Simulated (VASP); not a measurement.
# TiSeO with TPSS + D4: from relaxation to properties, part 2 of 2

Wanted: the relaxed cell of TiSeO and its properties. The cell is invented: it takes the structure of a Materials Project entry for TiSeS (space group 156 there), with some of its atoms replaced by other elements, volume scaled by an estimate. It may not be a known or stable phase. Left out of this account: 3 further runs (self-consistent run: a volume scan without its fit; self-consistent run: a spoilt try).

VASP 6.6.1, plane waves and PAW; the level of theory is named at each step.

Still holding for the runs below: This run has no spin polarisation, although Ti can carry a moment.

So far, gap on the k-mesh (eV): step 2 (rough relaxation of the start cell) 0.0678; step 3 (relaxing cell and atoms (TPSS + D4)) 0.121; step 4 (density, ELF and potential (TPSS + D4)) 0.121; step 6 (total and projected DOS (TPSS + D4)) 0.0874. The relaxed cell has a = 3.217, c = 5.207 Å (conventional setting).

### 7. Band structure (TPSS + D4 + SOC)

This step: TPSS with D4, spin-orbit coupling, no spin polarisation; plane waves and PAW (Se, Ti_sv, O); invented cell (VASP 6.6.1).

Levels along the symmetry lines show where the bands peak and cross; KPOINTS_OPT computes them in the converged potential. Spin-orbit coupling needs spinors and the noncollinear program, where each band holds one electron.

Input file INCAR:

```
SYSTEM = TiSeO
PREC = Accurate
ENCUT = 520
EDIFF = 1E-06
NELM = 100
ISMEAR = 0
SIGMA = 0.05
LREAL = .FALSE.
ALGO = Normal
METAGGA = TPSS
IVDW = 13
LASPH = .TRUE.
LNONCOLLINEAR = .TRUE.
MAGMOM = 0 0 0 0 0 0 0 0 0
NBANDS = 36
GGA_COMPAT = .FALSE.
LSORBIT = .TRUE.
LMAXMIX = 4
LORBIT = 11
LWAVE = .FALSE.
LCHARG = .FALSE.
```

Input file POSCAR:

```
TiSeO
1.0
    3.2172426296      0.0000000000      0.0000000000
   -1.6086213148      2.7862139075      0.0000000000
    0.0000000000      0.0000000000      5.2074743019
Se Ti O
1 1 1
Direct
    0.0000000000      0.0000000000      0.2690261400
    0.6666666700      0.3333333300      0.9326561047
    0.3333333300      0.6666666700      0.7983187453
```

Input file KPOINTS:

```
Automatic mesh
0
Gamma
7 7 4
0 0 0
```

Input file KPOINTS_OPT:

```
Line mode
16
Line-mode
Reciprocal
  0.00000000   0.00000000   0.00000000 GAMMA
  0.50000000   0.00000000   0.00000000 M

  0.50000000   0.00000000   0.00000000 M
  0.33333333   0.33333333   0.00000000 K

  0.33333333   0.33333333   0.00000000 K
  0.00000000   0.00000000   0.00000000 GAMMA

  0.00000000   0.00000000   0.00000000 GAMMA
  0.00000000   0.00000000   0.50000000 A

  0.00000000   0.00000000   0.50000000 A
  0.50000000   0.00000000   0.50000000 L

  0.50000000   0.00000000   0.50000000 L
  0.33333333   0.33333333   0.50000000 H

  0.33333333   0.33333333   0.50000000 H
  0.00000000   0.00000000   0.50000000 A

  0.50000000   0.00000000   0.50000000 L
  0.50000000   0.00000000   0.00000000 M

  0.33333333   0.33333333   0.00000000 K
  0.33333333   0.33333333   0.50000000 H
```

The projector-augmented-wave data sets are Se, Ti_sv and O (PBE family, release 64).

On the command line:

```
> mpirun -np 1 vasp_ncl
```

The job ended after 39 min (1 MPI rank of AMD EPYC 9R14 (Zen 4), shared host; peak memory 0.4 GiB).

This step gave:

```
SCF cycles                        : 28
bands                             : 36
irreducible k-points              : 48
free energy (TOTEN)               : -40.85 eV
energy at zero smearing           : -40.85 eV
Fermi energy                      : 6.517 eV
pressure                          : 0.008557 GPa
least gap on mesh and path        : 0.04140 eV
least direct gap on mesh and path : 0.4513 eV
```

On-site spin-orbit energy by atom:

| atom | on-site spin-orbit energy (eV) |
| --- | --- |
| Se1 | -0.0414 |
| Ti2 | -0.0109 |
| O3 | -0.0002 |

The electronic bands at the labelled points (eV, zero at the valence-band top; v1 is the highest filled band, c1 the lowest empty one):

| point | v4 | v3 | v2 | v1 | c1 | c2 | c3 | c4 |
| --- | --- | --- | --- | --- | --- | --- | --- | --- |
| Γ | -0.08 | -0.08 | 0.00 | 0.00 | 0.45 | 0.45 | 0.63 | 0.63 |
| 0.53 of the way | -2.46 | -2.33 | -1.31 | -1.30 | 0.27 | 0.30 | 1.15 | 1.15 |
| M | -3.34 | -3.34 | -1.75 | -1.75 | 0.52 | 0.52 | 0.96 | 0.96 |
| 0.53 of the way | -3.53 | -3.38 | -2.97 | -2.81 | 0.20 | 0.23 | 0.93 | 0.95 |
| K | -4.21 | -4.15 | -3.34 | -3.33 | 0.04 | 0.07 | 1.07 | 1.09 |
| 0.47 of the way | -2.55 | -2.42 | -2.07 | -2.03 | 0.23 | 0.24 | 0.97 | 1.01 |
| Γ | -0.08 | -0.08 | 0.00 | 0.00 | 0.45 | 0.45 | 0.63 | 0.63 |
| 0.53 of the way | -0.14 | -0.14 | -0.05 | -0.05 | 0.45 | 0.45 | 0.61 | 0.61 |
| A | -0.19 | -0.19 | -0.09 | -0.09 | 0.44 | 0.44 | 0.59 | 0.59 |
| 0.47 of the way | -2.94 | -2.79 | -1.25 | -1.24 | 0.23 | 0.24 | 1.26 | 1.26 |
| L | -2.93 | -2.93 | -1.72 | -1.72 | 0.48 | 0.48 | 0.68 | 0.68 |
| 0.53 of the way | -3.16 | -3.11 | -2.73 | -2.67 | 0.26 | 0.28 | 0.60 | 0.60 |
| H | -3.46 | -3.38 | -3.27 | -3.23 | 0.30 | 0.32 | 0.56 | 0.57 |
| 0.47 of the way | -2.88 | -2.76 | -2.07 | -2.05 | 0.29 | 0.31 | 0.83 | 0.87 |
| A | -0.19 | -0.19 | -0.09 | -0.09 | 0.44 | 0.44 | 0.59 | 0.59 |
| jump to L | -2.93 | -2.93 | -1.72 | -1.72 | 0.48 | 0.48 | 0.68 | 0.68 |
| 0.47 of the way | -3.10 | -3.08 | -1.73 | -1.73 | 0.51 | 0.51 | 0.80 | 0.82 |
| M | -3.34 | -3.34 | -1.75 | -1.75 | 0.52 | 0.52 | 0.96 | 0.96 |
| jump to K | -4.21 | -4.15 | -3.34 | -3.33 | 0.04 | 0.07 | 1.07 | 1.09 |
| 0.47 of the way | -3.83 | -3.70 | -3.36 | -3.34 | 0.16 | 0.18 | 0.82 | 0.84 |
| H | -3.46 | -3.38 | -3.27 | -3.23 | 0.30 | 0.32 | 0.56 | 0.57 |

Of the projections kept (Se, Ti, O), the largest for each band there; the rest of the weight can lie on other orbitals:

| point | v4 | v3 | v2 | v1 | c1 | c2 | c3 | c4 |
| --- | --- | --- | --- | --- | --- | --- | --- | --- |
| Γ | Ti 0.75 | Ti 0.75 | Ti 0.88 | Ti 0.88 | Ti 0.45 | Ti 0.45 | Se 0.52 | Se 0.52 |
| M | Se 0.63 | Se 0.63 | Se 0.63 | Se 0.63 | Ti 0.75 | Ti 0.75 | Ti 0.95 | Ti 0.95 |
| K | Se 0.54 | Se 0.45 | Se 0.65 | Se 0.65 | Ti 0.87 | Ti 0.87 | Ti 0.92 | Ti 0.91 |
| Γ | Ti 0.75 | Ti 0.75 | Ti 0.88 | Ti 0.88 | Ti 0.45 | Ti 0.45 | Se 0.52 | Se 0.52 |
| A | Ti 0.67 | Ti 0.67 | Ti 0.81 | Ti 0.81 | Ti 0.55 | Ti 0.55 | Se 0.45 | Se 0.45 |
| L | Se 0.58 | Se 0.58 | Se 0.61 | Se 0.61 | Ti 0.82 | Ti 0.82 | Ti 0.91 | Ti 0.91 |

The gap moves by -0.05 eV against TPSS with D4, no spin polarisation, which ran on another mesh.

On this path the gap is indirect, 0.04 eV, with the valence top at Γ and the conduction bottom at K. The least direct gap is 0.45 eV.

### 8. What came out

| Property | Result |
| --- | --- |
| relaxed volume | 15.56 Å³/atom |
| relaxed conventional cell a, b, c | 3.217, 3.217, 5.207 Å; angles 90.0, 90.0, 120.0° |
| space group after relaxing, within 0.02 Å | P3m1 (No. 156) |
| band gap | 0.0876 eV, indirect (least direct gap of that run 0.571 eV) |
| gap among the points of the DOS mesh alone, an upper bound | 0.0874 eV |
| band gap (TPSS + D4 + SOC) | 0.0414 eV, indirect (least direct gap of that run 0.451 eV) |

What this shows: With TPSS + D4, TiSeO relaxes to 15.56 Å³/atom in space group P3m1 (held by the symmetry of the run) and has an indirect gap of 0.0876 eV. Band structure (TPSS + D4): The path shows an indirect gap of 0.09 eV (valence top at Γ, conduction bottom at K). The least direct gap is 0.57 eV. Band structure (TPSS + D4 + SOC): On this path the gap is indirect, 0.04 eV, with the valence top at Γ and the conduction bottom at K. The least direct gap is 0.45 eV. Semilocal functionals usually underestimate gaps. Magnetism was not tested. No search among competing phases was made. All values are for a static lattice at zero temperature.

[Lines on the potential files, build, host, timing and source positions are cut from VASP's logs without a mark.]

[Logs are printed without paths, hosts, clocks, repeated set-up lines and the standing remarks that a program may print on its own settings, such as how far it seeks lower states.]

[Hosts, paths, dates, database ids (printed as entryN), source tags and the programs' standing remarks are cut or masked in the printed files.]

[A measured line is paired with the nearest computed mode of its activity, which favours agreement.]

[In band tables of VASP the shares of atoms and orbitals are scaled to a sum of 1 inside the atoms' spheres.]
